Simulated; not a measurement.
**C (diamond structure), cut as (111) films, monohydride: gap against thickness**

Computed with PBE (plane waves to 420 eV, PAW).

Model cells with vacuum, atoms relaxed in the symmetry of the start, in-plane lattice held; no spin polarisation, no spin-orbit coupling. t is the distance of the outer layers as cut. The lowest empty level is a loosely bound surface state. All 6 runs at hand. Cells whose bonds changed on relaxing and films under three layers or without a resolved gap are not counted.

```
cell   t (Å)  Kohn-Sham gap (eV)   fit  residual
-----  -----  ------------------  ----  --------
C6H2    4.64                2.88  2.90     -0.02
C8H2    6.70                2.80  2.77      0.03
C24H2  23.20                2.57  2.57      0.00
C28H2  27.32                2.56  2.56      0.00
C32H2  31.45                2.55  2.55      0.00
```

Least squares on these 5 rows with a + b/t gives a = 2.494, b = 1.870; the standard error (residuals over rows less coefficients) is 0.019 eV. It is the least of the forms tried; the others: a + b/t^1.5, 0.033 eV; a + b/t^2, 0.047 eV.

Task: One run of the series is withheld: C36H2, t (Å) 35.57. What does the fit predict for it, and what does the run give?

Result: The fit gives 2.55 eV; the run gives 2.54 eV. The fit is high by 0.01 eV, a miss in the last digit. The row lies beyond the fitted range.
